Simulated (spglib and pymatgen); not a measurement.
# Zr5Sn3S structure problem

This cell was written in a non-standard basis with a shifted origin.

```cif
data_S2Sn6Zr10
_chemical_formula_sum 'S2 Sn6 Zr10'
_space_group_name_H-M_alt 'P 1'
_space_group_IT_number 1
_cell_length_a 10.44488
_cell_length_b 14.82222
_cell_length_c 15.98627
_cell_angle_alpha 22.000
_cell_angle_beta 116.302
_cell_angle_gamma 135.198
loop_
_space_group_symop_operation_xyz
  'x, y, z'
loop_
_atom_site_label
_atom_site_type_symbol
_atom_site_fract_x
_atom_site_fract_y
_atom_site_fract_z
_atom_site_occupancy
S1 S 0.02560 0.94842 0.13329 1
S2 S 0.02560 0.44842 0.63329 1
Sn1 Sn 0.62607 0.29889 0.78282 1
Sn2 Sn 0.42513 0.99748 0.48376 1
Sn3 Sn 0.42513 0.59795 0.48376 1
Sn4 Sn 0.62607 0.89936 0.78282 1
Sn5 Sn 0.22654 0.99983 0.68235 1
Sn6 Sn 0.82466 0.89701 0.58423 1
Zr1 Zr 0.02560 0.28175 0.13329 1
Zr2 Zr 0.02560 0.11509 0.63329 1
Zr3 Zr 0.27780 0.20282 0.13109 1
Zr4 Zr 0.77340 0.69402 0.13549 1
Zr5 Zr 0.02560 0.61509 0.13329 1
Zr6 Zr 0.52120 0.94182 0.88769 1
Zr7 Zr 0.77340 0.94622 0.13549 1
Zr8 Zr 0.02560 0.78175 0.63329 1
Zr9 Zr 0.27780 0.95062 0.13109 1
Zr10 Zr 0.53000 0.95502 0.37889 1
```

Q: Determine the space group and list the independent atoms.

A: Hexagonal, point group 6/mmm, Pearson symbol hP18; the primitive cell holds 18 atoms. Sites, in one of the equivalent choices of origin:

Space group P6₃/mcm (No. 193); a = 8.5576 Å, b = 8.5576 Å, c = 5.9886 Å, α = 90.00°, β = 90.00°, γ = 120.00°

```tsv
atom	site	symmetry	x	y	z
Zr	4d	3.2	0.3333	0.6667	0.0000
Zr	6g	m2m	0.2522	0.2522	0.2500
Sn	6g	m2m	0.6005	0.6005	0.2500
S	2b	-3.m	0.0000	0.0000	0.0000
```

The structure is the DFT-relaxed one (GGA, GGA+U or r2SCAN) of Materials Project entry mp-1189510. By spglib and pymatgen, symprec 0.01 Å.
